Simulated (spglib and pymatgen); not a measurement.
**LaNiSn in Pnma**

```cif
data_La4Ni4Sn4
_chemical_formula_sum 'La4 Ni4 Sn4'
_space_group_name_H-M_alt 'Pnma'
_space_group_IT_number 62
_space_group_name_Hall '-P 2ac 2n'
_cell_length_a 7.85288
_cell_length_b 4.74173
_cell_length_c 7.21869
_cell_angle_alpha 90.000
_cell_angle_beta 90.000
_cell_angle_gamma 90.000
loop_
_space_group_symop_operation_xyz
  'x, y, z'
  '-x, -y, -z'
  '-x+1/2, -y, z+1/2'
  'x+1/2, y, -z+1/2'
  'x+1/2, -y+1/2, -z+1/2'
  '-x+1/2, y+1/2, z+1/2'
  '-x, y+1/2, -z'
  'x, -y+1/2, z'
loop_
_atom_site_label
_atom_site_type_symbol
_atom_site_symmetry_multiplicity
_atom_site_Wyckoff_symbol
_atom_site_fract_x
_atom_site_fract_y
_atom_site_fract_z
_atom_site_occupancy
La1 La 4 c 0.03540 0.75000 0.31454 1
Ni1 Ni 4 c 0.17174 0.25000 0.07404 1
Sn1 Sn 4 c 0.32189 0.25000 0.39589 1
```

### Question
How many optical modes are there at Γ, of which symmetry, and which show in IR and Raman spectra?

### Answer
Point group mmm, 12 atoms in the primitive cell, 36 modes. Γ = 6Ag + 3B1g + 6B2g + 3B3g + 3Au + 6B1u + 3B2u + 6B3u. Acoustic: B1u + B2u + B3u. IR active: 5B1u + 2B2u + 5B3u. Raman active: 6Ag + 3B1g + 6B2g + 3B3g. Silent: 3Au. (Labels as in phonopy's character tables, standard setting.)

Structure: Materials Project mp-12613, relaxed with DFT. By spglib and pymatgen, symprec 0.01 Å.
